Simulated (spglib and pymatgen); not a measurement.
NdMnO3: orthorhombic, a = 5.5950 Å, b = 7.7439 Å, c = 5.4390 Å, α = 90.00°, β = 90.00°, γ = 90.00°.

Task: Give the spacings of the planes (-1 -1 2) and (-2 3 2) and the angle between them.

Result: d(-1 -1 2) = 2.332 Å, d(-2 3 2) = 1.556 Å, angle between normals 57.2°; both lie in the zone [-8 -2 -5].

Task: Compute d for (0 2 -1) and (3 1 -1) and their interplanar angle.

Result: d(0 2 -1) = 3.154 Å, d(3 1 -1) = 1.720 Å, angle between normals 68.6°; both lie in the zone [-1 -3 -6].

Task: Give the spacings of the planes (3 -2 1) and (1 1 -1) and the angle between them.

Result: d(3 -2 1) = 1.605 Å, d(1 1 -1) = 3.483 Å, angle between normals 80.8°; both lie in the zone [145].

Structure: Materials Project mp-20852, relaxed with DFT. Worked out with spglib and pymatgen to 0.01 Å.
